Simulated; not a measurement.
All values below come from an electronic-structure code with frozen-core CCSD(T)/def2-TZVPP // B3LYP-D3(BJ)/def2-TZVP.

Input for the program:
```yaml
crystal:
  periodic: [false, false, false]
  atoms:
    - { symbol: F, position_ang: [-0.760832, -1.009473, -0.614338] }
    - { symbol: C, position_ang: [-0.149073, 0.0285, -0.04552] }
    - { symbol: F, position_ang: [-0.725222, 0.264009, 1.132604] }
    - { symbol: F, position_ang: [-0.322296, 1.097522, -0.821988] }
    - { symbol: I, position_ang: [1.961078, -0.385386, 0.213621] }
basis:
  gaussian: { orbitals: def2-TZVPP }
correlation:
  method: ccsd_t
```

Output:

```
Functional definition: HF
1322 factors; integrals over basis functions are off by at most 1.1e-3 eV
mean field evaluation 1: about -17220.1410 eV, gradient 4.6e1 eV
mean field evaluation 2: about -17220.2807 eV, gradient 4.6e1 eV
mean field evaluation 4: about -17224.2411 eV, gradient 3.8e0 eV
mean field evaluation 8: about -17224.2965 eV, gradient 3.4e-1 eV
mean field evaluation 16: about -17224.2973 eV, gradient 1.7e-6 eV
mean field -17224.29731761 eV, -632.9812513741 hartree, gradient 1.7e-6 eV, S^2 0.000000; 0 other end points of the search recorded, 0 dependent functions left out
8 core orbitals not correlated
reference -17224.29731761 eV, -632.9812513741 hartree; 21, 21 occupied and 145, 145 virtual orbitals, 1322 factors
second order -38.05791318 eV of doubles, -0.00000000 eV of singles
cycle   1  -36.36714273 eV  change     1.7e0 eV  update   1.2e-1
cycle   2  -37.16503073 eV  change   -8.0e-1 eV  update   3.5e-2
cycle   3  -37.31617325 eV  change   -1.5e-1 eV  update   1.6e-2
cycle   4  -37.28530058 eV  change    3.1e-2 eV  update   3.8e-3
cycle   5  -37.28143553 eV  change    3.9e-3 eV  update   1.8e-3
cycle   6  -37.28352066 eV  change   -2.1e-3 eV  update   5.9e-4
cycle   7  -37.28350881 eV  change    1.2e-5 eV  update   2.4e-4
cycle   8  -37.28321337 eV  change    3.0e-4 eV  update   6.8e-5
cycle   9  -37.28323426 eV  change   -2.1e-5 eV  update   2.6e-5
perturbative correction -1.10504930 eV, -0.0406098128 hartree
Total energy: -17262.68560117 eV, -634.3919947745 hartree
```

Cost: around 70 core-seconds (rough).
